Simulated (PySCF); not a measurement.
Gas-phase reaction: SbH3 + SbCl3 → 2 Sb + 3 HCl

Computed with PySCF and rigid-rotor harmonic-oscillator thermochemistry at 1 bar. † marks an energy on the PBE0/def2-TZVP geometry and frequencies. CCSD(T) freezes the core. Open shells (unrestricted): Sb (multiplicity 4); the rest are closed-shell singlets. B3LYP is the form with VWN-RPA correlation. Sb: scalar-relativistic def2 core potential, no spin-orbit coupling. CCSD(T) isn't extrapolated to the basis-set limit; its ΔH°(298 K) is 280.4 kJ in def2-SVP and 387.2 kJ in def2-TZVPP. The harmonic model lacks anharmonicity and excited electronic states, which grow with temperature; levels with a mode under 35 cm⁻¹ are left out. Soft modes under 120 cm⁻¹ make the harmonic entropy rough for SbCl3.

ΔH° and ΔS° at 298 K: B3LYP/def2-TZVP† 461 kJ, 349 J/K; BLYP/def2-TZVP† 481 kJ, 349 J/K; CCSD(T)/def2-SVP† 280 kJ, 349 J/K; CCSD(T)/def2-TZVPP† 387 kJ, 349 J/K; HF/def2-TZVP† 147 kJ, 349 J/K.

With the heat capacities included, give log10 K (1 bar) at 500, 600, 1000, 1600, 1800 K from B3LYP/def2-TZVP†, BLYP/def2-TZVP†, CCSD(T)/def2-SVP†, CCSD(T)/def2-TZVPP†, HF/def2-TZVP†.


| T (K) | B3LYP/def2-TZVP† | BLYP/def2-TZVP† | CCSD(T)/def2-SVP† | CCSD(T)/def2-TZVPP† | HF/def2-TZVP† |
|---|---|---|---|---|---|
| 500 | -29.9 | -32.0 | -11.0 | -22.2 | 2.9 |
| 600 | -21.9 | -23.6 | -6.1 | -15.4 | 5.5 |
| 1000 | -5.9 | -6.9 | 3.6 | -2.0 | 10.5 |
| 1600 | 3.0 | 2.3 | 8.9 | 5.4 | 13.2 |
| 1800 | 4.6 | 4.0 | 9.8 | 6.7 | 13.7 |
